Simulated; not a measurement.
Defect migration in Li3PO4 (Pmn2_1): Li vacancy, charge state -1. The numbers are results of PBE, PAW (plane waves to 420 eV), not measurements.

Cell of 128 host sites held at the relaxed PBE lattice; the Γ point alone; Fermi-Dirac width 0.01 eV, spin-restricted; finite-size errors left in. Static, classical nuclei. The charge state is imposed; whether it is stable for some Fermi level was not computed. Forms of the defect that were not tried may lie lower.

One image of a converged migration path:

```xyz
127
Lattice="12.3091 0.0000 0.0000 0.0000 10.5586 0.0000 0.0000 0.0000 9.8058" Properties=species:S:1:pos:R:3 pbc="T T T"
Li     0.0169     4.4685     7.3894
Li     0.1071     9.8566     2.5032
Li    -0.0103     9.7492     7.3847
Li     6.1661     4.4625     2.4915
Li     6.1585     4.4650     7.3955
Li     6.1342     9.7406     2.5046
Li     6.1386     9.7529     7.3997
Li     3.0080     0.8513     0.1598
Li     2.9967     0.8536     4.8865
Li     3.0903     6.0979     0.0713
Li     3.0805     6.1194     4.9260
Li     9.2316     0.8086     0.0421
Li     9.2347     0.8202     4.9544
Li     9.2559     6.0877     0.0470
Li     9.2710     6.1056     4.9489
Li     0.1250     3.8163     2.3263
Li     1.5222     1.7230     7.4247
Li     1.5642     6.9762     2.5072
Li     1.5650     7.0114     7.4150
Li     7.6926     1.7177     2.4913
Li     7.6965     1.7264     7.3936
Li     7.7414     6.9804     2.4919
Li     7.7252     7.0073     7.3901
Li     1.5821     3.5521     0.0135
Li     1.5337     3.5570     4.9259
Li     1.5252     8.8429     0.0702
Li     1.5133     8.8527     4.9467
Li     7.6853     3.5526     0.0372
Li     7.6871     3.5581     4.9363
Li     7.6718     8.8367     0.0418
Li     7.6726     8.8408     4.9411
Li     4.5396     1.7399     2.5155
Li     4.5747     1.7275     7.4050
Li     4.6400     6.9965     2.4822
Li     4.6086     7.0196     7.3977
Li    10.7146     1.6500     2.4862
Li    10.7316     1.7230     7.3885
Li    10.8065     6.9674     2.4969
Li    10.7703     7.0076     7.4079
Li     4.6325     3.5625     0.0567
Li     4.6400     3.5702     4.9316
Li     4.6233     8.8507     0.0495
Li     4.6170     8.8534     4.9343
Li    10.7842     3.5440     0.0124
Li    10.8128     3.5637     4.9346
Li    10.8114     8.8345     0.0725
Li    10.8019     8.8427     4.9313
P      3.1077     4.3790     2.4764
P      3.0967     4.3716     7.3556
P      3.1144     9.6149     2.4815
P      3.0690     9.6493     7.3746
P      9.2528     4.3251     2.4502
P      9.2361     4.3568     7.3524
P      9.2210     9.6092     2.4567
P      9.2201     9.6286     7.3656
P     -0.0074     0.9487    -0.0178
P     -0.0342     0.9512     4.9110
P      0.0143     6.1727     0.0143
P      0.0149     6.2271     4.9217
P      6.1458     0.9359     0.0094
P      6.1450     0.9400     4.9106
P      6.1760     6.2095    -0.0062
P      6.1790     6.2137     4.9107
O      4.8744     1.6692     0.5344
O      4.8730     1.6757     5.4356
O      4.9017     6.9452     0.5099
O      4.9040     6.9512     5.4303
O     11.0060     1.6597     0.5173
O     10.9897     1.6700     5.4649
O     11.0399     6.9028     0.5309
O     11.0395     6.9539     5.4612
O      4.4104     3.6565     2.9720
O      4.3734     3.6352     7.8817
O      4.3930     8.8345     2.9623
O      4.3559     8.9137     7.8838
O     10.5121     3.5570     2.9569
O     10.5117     3.6259     7.8739
O     10.5026     8.8875     2.9699
O     10.4936     8.8991     7.8990
O      1.2575     1.7172     0.4071
O      1.2370     1.6790     5.4606
O      1.2885     6.9117     0.5328
O      1.2945     6.9500     5.4696
O      7.4348     1.6617     0.5202
O      7.4322     1.6654     5.4305
O      7.4609     6.9316     0.5159
O      7.4629     6.9414     5.4287
O      1.8553     3.6976     3.0427
O      1.8152     3.6412     7.8619
O      1.8255     8.8864     2.9941
O      1.7950     8.9080     7.8973
O      7.9575     3.6130     2.9652
O      7.9540     3.6257     7.8707
O      7.9386     8.8733     2.9680
O      7.9338     8.8997     7.8774
O      3.1798     0.4968     3.0053
O      3.0672     0.5631     7.8846
O      3.1492     5.8769     2.9392
O      3.0997     5.8471     7.8693
O      9.1931     0.5289     2.9577
O      9.2053     0.5502     7.8592
O      9.2662     5.8005     2.9593
O      9.2360     5.8346     7.8560
O      0.0178     4.6802     0.4710
O      0.0043     4.7452     5.4207
O      0.0112    10.0312     0.5068
O     -0.0148    10.0206     5.4133
O      6.1734     4.7294     0.4888
O      6.1752     4.7352     5.4126
O      6.1545    10.0133     0.5034
O      6.1493    10.0169     5.4086
O      3.0991     4.3374     0.9111
O      3.1061     4.3535     5.7995
O      3.0870     9.5917     0.9161
O      3.0678     9.6232     5.8166
O      9.2418     4.3122     0.8904
O      9.2375     4.3305     5.7949
O      9.2244     9.5906     0.8960
O      9.2284     9.5952     5.8071
O     -0.0812     0.9850     3.3752
O     -0.0678     0.9306     8.2243
O      0.0199     6.2928     3.3805
O      0.0098     6.2306     8.2598
O      6.1512     0.9662     3.3539
O      6.1440     0.9666     8.2555
O      6.1916     6.2334     3.3534
O      6.1754     6.2421     8.2411
```
Cell charge -1.

Task: Which atoms (counted from 1) feel the largest forces?

Result: 
```json
[
 {"atom": "16", "element": "Li", "Fx": "-0.09", "Fy": "0.36", "Fz (eV/Å)": "0.04"},
 {"atom": "80", "element": "O", "Fx": "0.03", "Fy": "-0.03", "Fz (eV/Å)": "-0.03"},
 {"atom": "120", "element": "O", "Fx": "0.00", "Fy": "-0.04", "Fz (eV/Å)": "0.02"},
 {"atom": "36", "element": "Li", "Fx": "0.04", "Fy": "0.01", "Fz (eV/Å)": "-0.01"},
 {"atom": "59", "element": "P", "Fx": "0.00", "Fy": "-0.02", "Fz (eV/Å)": "-0.03"},
 {"atom": "122", "element": "O", "Fx": "0.00", "Fy": "-0.03", "Fz (eV/Å)": "0.00"},
 {"atom": "56", "element": "P", "Fx": "0.01", "Fy": "-0.01", "Fz (eV/Å)": "-0.03"},
 {"atom": "104", "element": "O", "Fx": "0.00", "Fy": "0.01", "Fz (eV/Å)": "0.03"}
]
```
